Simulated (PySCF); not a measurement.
Gas-phase reaction: SnI₄ + 2 HI + 2 SnO = 3 SnI₂ + 2 OH

Method: PySCF energies (xtb for GFN2) plus ideal-gas RRHO corrections (1 bar). † marks an energy on the PBE0/def2-TZVP geometry and frequencies; other levels use their own. CCSD(T) freezes the core. Open shells (unrestricted): OH (multiplicity 2, electronic degeneracy 4); the rest are closed-shell singlets. GFN2 has no spin-polarisation term. Spin-orbit splitting is ignored; it lowers the true energy and changes the entropy of OH. I, Sn: scalar-relativistic def2 core potential, no spin-orbit coupling. CCSD(T) isn't extrapolated to the basis-set limit. The harmonic model lacks anharmonicity and excited electronic states, which grow with temperature; levels with a mode under 35 cm⁻¹ are left out. Soft modes under 120 cm⁻¹ make the harmonic entropy rough for SnI₄, SnI₂. Warning, large T1 diagnostic: SnO (CCSD(T)/def2-SVP†).

```tsv
level	ΔE electronic, kJ	ΔH°(298 K), kJ	ΔS°(298 K), J/K	ΔG°(1600 K), kJ
CCSD(T)/def2-SVP†	44	53	78	-67
GFN2-xTB	1	9	67	-89
HF/def2-TZVP†	-293	-284	78	-404
PBE0/def2-QZVP†	-16	-7	78	-127
PBE0/def2-SVP†	-63	-54	78	-174
ωB97X-V/def2-TZVP†	43	52	78	-68
```
ΔH° is lowest at HF/def2-TZVP† and highest at CCSD(T)/def2-SVP†. No reference value is set beside these.
